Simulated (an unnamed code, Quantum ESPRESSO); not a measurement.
# 2H-TaOSe, 1 layer in an electric field, part 2 of 6

Aim: how 2H-TaOSe, 1 layer screens a field along its normal, and what the field does to its bands.

Quantum ESPRESSO 7.5; plane-wave DFT, PBE, GBRV ultrasoft pseudopotentials; geometry and cross-check by the unnamed code with PAW datasets.

So far: The structure; Relaxation with the unnamed code.

### 3. Ground state: no field

The zero-field run is the reference. tefield and dipfield are on already, so that all runs share k-points and boundary.

Level of this step: plane-wave DFT, PBE, GBRV ultrasoft pseudopotentials (Quantum ESPRESSO 7.5).

The input, f0.in:

```
&control
  prefix = 'f0'
  outdir = './out'
  pseudo_dir = './pseudo'
  calculation = 'scf'
  tprnfor = .true.
  tefield = .true.
  dipfield = .true.
/
&system
  ibrav = 0
  nat = 3
  ntyp = 3
  ecutwfc = 40
  ecutrho = 200
  occupations = 'smearing'
  smearing = 'fd'
  degauss = 0.004
  edir = 3
  emaxpos = 0.97
  eopreg = 0.04
  eamp = 0.0
/
&electrons
  conv_thr = 1e-09
  mixing_beta = 0.4
  electron_maxstep = 120
  mixing_mode = 'plain'
/
ATOMIC_SPECIES
  Se  78.9710  se_pbe_v1.uspp.F.UPF
  Ta  180.9479  ta_pbe_v1.uspp.F.UPF
  O   15.9990  o_pbe_v1.2.uspp.F.UPF
CELL_PARAMETERS angstrom
  3.21503995074146 0.00000000000000 -0.00000000000000
  -1.60751997537073 2.78430627152397 0.00000000000000
  -0.00000000000000 0.00000000000000 20.18228615200000
ATOMIC_POSITIONS crystal
  Se  0.333333333333 0.666666666667 0.430332156954
  Ta  -0.000000000000 -0.000000000000 0.519970306048
  O   0.333333333333 0.666666666667 0.570548967398
K_POINTS automatic
  12 12 1 0 0 0
```

Command:

```
$ OMP_NUM_THREADS=1 mpirun -n 4 pw.x -nk 4 -in f0.in > f0.out
```

The log of the run:

```text
Program PWSCF v.7.5 starts
[citation notice left out]

     Parallel version (MPI & OpenMP), running on       4 processor cores
     Number of MPI processes:                 4
     Threads/MPI process:                     1

     MPI processes distributed on     1 nodes
[...]
Current dimensions of program PWSCF are:
     Max number of different atomic species (ntypx) = 10
     Max number of k-points (npk) =  40000
     Max angular momentum in pseudopotentials (lmaxx) =  4
     Presently no symmetry can be used with electric field

     K-points division:     npool     =       4
     Subspace diagonalization in iterative solution of the eigenvalue problem:
     a serial algorithm will be used

     G-vector sticks info
     --------------------
     sticks:   dense  smooth     PW     G-vecs:    dense   smooth      PW
     Sum         511     421    139                58341    41661    8195

     Using Slab Decomposition

     bravais-lattice index     =            0
     lattice parameter (alat)  =       6.0755  a.u.
     unit-cell volume          =    1219.1870 (a.u.)^3
     number of atoms/cell      =            3
     number of atomic types    =            3
     number of electrons       =        25.00
     number of Kohn-Sham states=           17
     kinetic-energy cutoff     =      40.0000  Ry
     charge density cutoff     =     200.0000  Ry
     scf convergence threshold =      1.0E-09
     mixing beta               =       0.4000
     number of iterations used =            8  plain     mixing
     Exchange-correlation= SLA  PW   PBE  PBE
                           (   1   4   3   4   0   0   0)

     celldm(1)=   6.075545  celldm(2)=   0.000000  celldm(3)=   0.000000
     celldm(4)=   0.000000  celldm(5)=   0.000000  celldm(6)=   0.000000

     crystal axes: (cart. coord. in units of alat)
               a(1) = (   1.000000   0.000000  -0.000000 )
               a(2) = (  -0.500000   0.866025   0.000000 )
               a(3) = (  -0.000000   0.000000   6.277460 )

     reciprocal axes: (cart. coord. in units 2 pi/alat)
               b(1) = (  1.000000  0.577350  0.000000 )
               b(2) = ( -0.000000  1.154701 -0.000000 )
               b(3) = (  0.000000  0.000000  0.159300 )

     PseudoPot. # 1 for Se read from file:
     ./pseudo/se_pbe_v1.uspp.F.UPF
     Pseudo is Ultrasoft + core correction, Zval =  6.0
     Generated by new atomic code, or converted to UPF format
     Using radial grid of  877 points,  6 beta functions with:
                l(1) =   0
                l(2) =   0
                l(3) =   1
                l(4) =   1
                l(5) =   2
                l(6) =   2
     Q(r) pseudized with  8 coefficients,  rinner =    1.300   1.300   1.300
                                                       1.300   1.300

     PseudoPot. # 2 for Ta read from file:
     ./pseudo/ta_pbe_v1.uspp.F.UPF
     Pseudo is Ultrasoft + core correction, Zval = 13.0
     Generated by new atomic code, or converted to UPF format
     Using radial grid of  921 points,  7 beta functions with:
                l(1) =   0
                l(2) =   0
                l(3) =   1
                l(4) =   1
                l(5) =   2
                l(6) =   2
                l(7) =   3
     Q(r) pseudized with  6 coefficients,  rinner =    1.300   1.300   1.300
                                                       1.300   1.300   1.300
                                                       1.300

     PseudoPot. # 3 for O  read from file:
     ./pseudo/o_pbe_v1.2.uspp.F.UPF
     Pseudo is Ultrasoft + core correction, Zval =  6.0
     Generated by new atomic code, or converted to UPF format
     Using radial grid of  737 points,  5 beta functions with:
                l(1) =   0
                l(2) =   0
                l(3) =   1
                l(4) =   1
                l(5) =   2
     Q(r) pseudized with  8 coefficients,  rinner =    0.900   0.900   0.900
                                                       0.900   0.900

     atomic species   valence    mass     pseudopotential
     Se                6.00    78.97100     Se( 1.00)
     Ta               13.00   180.94790     Ta( 1.00)
     O                 6.00    15.99900     O ( 1.00)

     No symmetry found

   Cartesian axes

     site n.     atom                  positions (alat units)
         1        Se     tau(   1) = (  -0.0000000   0.5773503   2.7013931  )
         2        Ta     tau(   2) = (   0.0000000   0.0000000   3.2640930  )
         3        O      tau(   3) = (  -0.0000000   0.5773503   3.5815986  )

     number of k points=    74  Fermi-Dirac smearing, width (Ry)=  0.0040
                       cart. coord. in units 2pi/alat
        k(    1) = (   0.0000000   0.0000000   0.0000000), wk =   0.0138889
        k(    2) = (   0.0000000   0.0962250   0.0000000), wk =   0.0277778
        k(    3) = (   0.0000000   0.1924501   0.0000000), wk =   0.0277778
        k(    4) = (   0.0000000   0.2886751   0.0000000), wk =   0.0277778
        k(    5) = (   0.0000000   0.3849002   0.0000000), wk =   0.0277778
        k(    6) = (   0.0000000   0.4811252   0.0000000), wk =   0.0277778
        k(    7) = (   0.0000000  -0.5773503   0.0000000), wk =   0.0138889
        k(    8) = (   0.0833333   0.0481125   0.0000000), wk =   0.0277778
        k(    9) = (   0.0833333   0.1443376   0.0000000), wk =   0.0277778
        k(   10) = (   0.0833333   0.2405626   0.0000000), wk =   0.0277778
[...]
k(   74) = (  -0.5000000  -0.8660254   0.0000000), wk =   0.0138889

     Dense  grid:    58341 G-vectors     FFT dimensions: (  27,  27, 180)

     Smooth grid:    41661 G-vectors     FFT dimensions: (  25,  25, 160)

     Initial potential from superposition of free atoms

     starting charge      24.9988, renormalised to      25.0000

     negative rho (up, down):  9.262E-02 0.000E+00

     Adding external electric field

     Computed dipole along edir(3) :
        Dipole                0.0002 Ry au,          0.0005 Debye
        Dipole field          0.0000 Ry au,

        Potential amp.       -0.0001 Ry
        Total length         36.6134 bohr

     Starting wfcs are   21 randomized atomic wfcs

     Self-consistent Calculation

     iteration #  1     ecut=    40.00 Ry     beta= 0.40
     Davidson diagonalization with overlap
     ethr =  1.00E-02,  avg # of iterations =  2.0

     negative rho (up, down):  9.439E-02 0.000E+00

     Adding external electric field

     Computed dipole along edir(3) :
        Dipole               -0.3136 Ry au,         -0.7971 Debye
        Dipole field         -0.0032 Ry au,

        Potential amp.        0.2367 Ry
        Total length         36.6134 bohr

     total energy              =    -217.77525742 Ry
     estimated scf accuracy    <       0.56720801 Ry

     iteration #  2     ecut=    40.00 Ry     beta= 0.40
[...]
negative rho (up, down):  9.504E-02 0.000E+00

[...]
Dipole                0.1979 Ry au,          0.5031 Debye
[...]
total energy              =    -217.81129470 Ry
     estimated scf accuracy    <       0.76025483 Ry

     iteration #  3     ecut=    40.00 Ry     beta= 0.40
[...]
negative rho (up, down):  9.548E-02 0.000E+00

[...]
Dipole               -0.0639 Ry au,         -0.1624 Debye
[...]
total energy              =    -217.91639370 Ry
     estimated scf accuracy    <       0.41111666 Ry

     iteration #  4     ecut=    40.00 Ry     beta= 0.40
[...]
negative rho (up, down):  9.629E-02 0.000E+00

[...]
Dipole               -0.0476 Ry au,         -0.1210 Debye
[...]
total energy              =    -217.95503272 Ry
     estimated scf accuracy    <       0.02195824 Ry

     iteration #  5     ecut=    40.00 Ry     beta= 0.40
[...]
negative rho (up, down):  9.755E-02 0.000E+00

[...]
Dipole               -0.0341 Ry au,         -0.0866 Debye
[...]
total energy              =    -217.95666224 Ry
     estimated scf accuracy    <       0.00234246 Ry

     iteration #  6     ecut=    40.00 Ry     beta= 0.40
[...]
negative rho (up, down):  9.762E-02 0.000E+00

[...]
Dipole               -0.0341 Ry au,         -0.0866 Debye
[...]
total energy              =    -217.95680491 Ry
     estimated scf accuracy    <       0.00066989 Ry

     iteration #  7     ecut=    40.00 Ry     beta= 0.40
[...]
negative rho (up, down):  9.768E-02 0.000E+00

[...]
Dipole               -0.0322 Ry au,         -0.0817 Debye
[...]
total energy              =    -217.95696723 Ry
     estimated scf accuracy    <       0.00010406 Ry

     iteration #  8     ecut=    40.00 Ry     beta= 0.40
[...]
negative rho (up, down):  9.770E-02 0.000E+00

[...]
Dipole               -0.0327 Ry au,         -0.0831 Debye
[...]
total energy              =    -217.95699362 Ry
     estimated scf accuracy    <       0.00000192 Ry

     iteration #  9     ecut=    40.00 Ry     beta= 0.40
[...]
negative rho (up, down):  9.771E-02 0.000E+00

[...]
Dipole               -0.0328 Ry au,         -0.0835 Debye
[...]
total energy              =    -217.95700051 Ry
     estimated scf accuracy    <       0.00000083 Ry

     iteration # 10     ecut=    40.00 Ry     beta= 0.40
[...]
negative rho (up, down):  9.771E-02 0.000E+00

[...]
Dipole               -0.0327 Ry au,         -0.0832 Debye
[...]
total energy              =    -217.95700066 Ry
     estimated scf accuracy    <       0.00000002 Ry

     iteration # 11     ecut=    40.00 Ry     beta= 0.40
[...]
negative rho (up, down):  9.771E-02 0.000E+00

[...]
Dipole               -0.0327 Ry au,         -0.0832 Debye
[...]
total energy              =    -217.95700066 Ry
     estimated scf accuracy    <       0.00000003 Ry

     iteration # 12     ecut=    40.00 Ry     beta= 0.40
[...]
negative rho (up, down):  9.771E-02 0.000E+00

[...]
Dipole               -0.0328 Ry au,         -0.0834 Debye
[...]
End of self-consistent calculation

          k = 0.0000 0.0000 0.0000 (  5177 PWs)   bands (ev):

   -69.4007 -35.9671 -35.6746 -35.6746 -20.0784 -14.8878  -7.1526  -6.1091
    -6.1091  -3.7458  -1.4381  -1.4381   0.4429   2.4687   2.7577   2.7577
     2.8739

          k = 0.0000 0.0962 0.0000 (  5167 PWs)   bands (ev):

   -69.3991 -35.9610 -35.7075 -35.6815 -20.0409 -14.8126  -7.0627  -6.2201
    -6.0636  -3.6501  -1.8397  -1.5401   0.3711   2.3449   2.4563   2.6959
     3.0582

          k = 0.0000 0.1925 0.0000 (  5187 PWs)   bands (ev):

   -69.3948 -35.9453 -35.7954 -35.7005 -19.9447 -14.5904  -6.8700  -6.3990
    -5.9528  -3.4995  -2.7229  -1.7562  -0.0671   1.9973   2.5689   2.6380
     3.5012

          k = 0.0000 0.2887 0.0000 (  5207 PWs)   bands (ev):

   -69.3889 -35.9389 -35.8978 -35.7264 -19.8272 -14.2393  -6.9312  -6.2189
    -5.8371  -4.0577  -3.0965  -1.9396  -0.6557   1.8108   2.5039   3.0981
     3.9846

          k = 0.0000 0.3849 0.0000 (  5214 PWs)   bands (ev):

   -69.3831 -36.0369 -35.8930 -35.7518 -19.7256 -13.8146  -7.1267  -5.8999
    -5.7673  -5.0344  -2.9961  -2.0281  -1.0302   1.8447   2.5936   3.2788
     4.3271

          k = 0.0000 0.4811 0.0000 (  5226 PWs)   bands (ev):

   -69.3788 -36.1193 -35.8772 -35.7704 -19.6612 -13.4365  -7.2948  -5.9916
    -5.7458  -5.4475  -2.8978  -2.0495  -1.0936   1.9842   2.8052   3.1309
     4.4545

[...]
the Fermi energy is    -0.8123 ev

!    total energy              =    -217.95700067 Ry
     estimated scf accuracy    <          6.9E-10 Ry
     smearing contrib. (-TS)   =      -0.00303945 Ry
     internal energy E=F+TS    =    -217.95396122 Ry

     The total energy is F=E-TS. E is the sum of the following terms:
     one-electron contribution =   -1057.13008831 Ry
     hartree contribution      =     528.98223651 Ry
     xc contribution           =     -79.25787416 Ry
     ewald contribution        =     389.45175366 Ry
     electric field correction =       0.00001109 Ry

     convergence has been achieved in  12 iterations

     negative rho (up, down):  9.771E-02 0.000E+00

     Forces acting on atoms (cartesian axes, Ry/au):

     atom    1 type  1   force =    -0.00000003   -0.00000004   -0.00071267
     atom    2 type  2   force =     0.00000003    0.00000000   -0.00084475
     atom    3 type  3   force =    -0.00000000    0.00000003    0.00155742

     Total force =     0.001910     Total SCF correction =     0.000068

[...]
=------------------------------------------------------------------------------=
   JOB DONE.
=------------------------------------------------------------------------------=
[key lines of the parts left out:]
Dipole field         -0.0003 Ry au,
```

This step gave:

```
free energy             : -2965.4561 eV
energy at zero smearing : -2965.4354 eV
Fermi energy            : -0.8123 eV
dipole along the normal : -0.01736 e·Å
```

The run needed 12 iterations to bring the estimated error under 1e-09 Ry; the largest force on any atom, held or free, is 0.04 eV/Å.

### 4. Electrostatic potential

The vacuum level is read from the electrostatic potential (plot_num = 11), averaged over planes.

The input, f0.pot.in:

```
&inputpp
  prefix = 'f0'
  outdir = './out'
  filplot = 'f0.pot.dat'
  plot_num = 11
/
```

Command:

```
$ OMP_NUM_THREADS=1 mpirun -n 4 pp.x -in f0.pot.in > f0.pot.out
```

Numbers from this step:

* work function of the upper face: 5.478 eV
* slope of the potential above: 1.60e-5 eV/Å
* upper vacuum line continued to the top atoms, over the Fermi level: 5.478 eV
* work function of the lower face: 5.127 eV
* slope of the potential below: -2.38e-5 eV/Å
* lower vacuum line continued to the bottom atoms, over the Fermi level: 5.127 eV

The vacuum is flat to 0.1 meV/Å, so its level is well defined. Inside the slab the curve depends on the local part of the pseudopotentials; only the vacuum level has a meaning of its own.

(Continued in part 3 of 6.)

[Logs are printed without paths, hosts, clocks, repeated set-up lines and the standing remarks that a program may print on its own settings, such as how far it seeks lower states.]

[Hosts, paths, dates, database ids (printed as entryN), source tags and the programs' standing remarks are cut or masked in the printed files.]

[Maps of the electrostatic potential energy from the unnamed code leave out the sawtooth potential of an applied field or a dipole correction, so their vacuum need not be flat; planar profiles and work functions include it.]
